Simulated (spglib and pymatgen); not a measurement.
An unreduced description of a crystal follows.

```
CELL_PARAMETERS angstrom
     -2.00789     2.00789     4.02868
      0.00000    -4.01578     0.00000
      0.00000    -4.01578     8.05735
ATOMIC_POSITIONS crystal
  Hg 0.39277 0.58748 0.20173
  Pd 0.39277 0.83748 0.45173
  Pd 0.39277 0.08748 0.70173
  Pd 0.39277 0.33748 0.95173
```

**Question.** Determine the space group and list the independent atoms.

**Answer.** Tetragonal, point group 4/mmm, Pearson symbol tI8; the primitive cell holds 4 atoms. Sites, in one of the equivalent choices of origin:

Space group I4/mmm (No. 139); a = 4.016 Å, b = 4.016 Å, c = 8.057 Å, α = 90.00°, β = 90.00°, γ = 90.00°

```csv
atom,site,symmetry,x,y,z
Hg,2a,4/mmm,0.0000,0.0000,0.0000
Pd,4d,-4m2,0.0000,0.5000,0.2500
Pd,2b,4/mmm,0.0000,0.0000,0.5000
```

The structure is the DFT-relaxed one (GGA, GGA+U or r2SCAN) of Materials Project entry mp-1184658. Worked out with spglib and pymatgen to 0.01 Å.
